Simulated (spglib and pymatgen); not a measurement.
# Sr2NbFeO6 structure problem

Data:

```xyz
10
Lattice="0.0000 4.0235 4.0235 4.0235 0.0000 4.0235 4.0235 4.0235 0.0000" Properties=species:S:1:pos:R:3 pbc="T T T"
Sr     2.0118     2.0118     2.0118
Sr     6.0353     6.0353     6.0353
Nb     4.0235     4.0235     4.0235
Fe     0.0000     0.0000     0.0000
O      2.0179     4.0235     4.0235
O      6.0292     4.0235     4.0235
O      4.0235     2.0179     4.0235
O      4.0235     6.0292     4.0235
O      4.0235     4.0235     6.0292
O      4.0235     4.0235     2.0179
```

Question: Determine the space group and list the independent atoms.

Answer: Cubic, point group m-3m, Pearson symbol cF40; the primitive cell holds 10 atoms. Sites, in one of the equivalent choices of origin:

Space group Fm-3m (No. 225); a = b = c = 8.047 Å, α = β = γ = 90.00°

```json
[
 {"atom": "Sr", "site": "8c", "symmetry": "-43m", "x": "0.2500", "y": "0.2500", "z": "0.2500"},
 {"atom": "Nb", "site": "4b", "symmetry": "m-3m", "x": "0.5000", "y": "0.5000", "z": "0.5000"},
 {"atom": "Fe", "site": "4a", "symmetry": "m-3m", "x": "0.0000", "y": "0.0000", "z": "0.0000"},
 {"atom": "O", "site": "24e", "symmetry": "4m.m", "x": "0.0000", "y": "0.0000", "z": "0.2508"}
]
```

Structure: Materials Project mp-1218741, relaxed with DFT. Analysis: spglib and pymatgen, 0.01 Å.
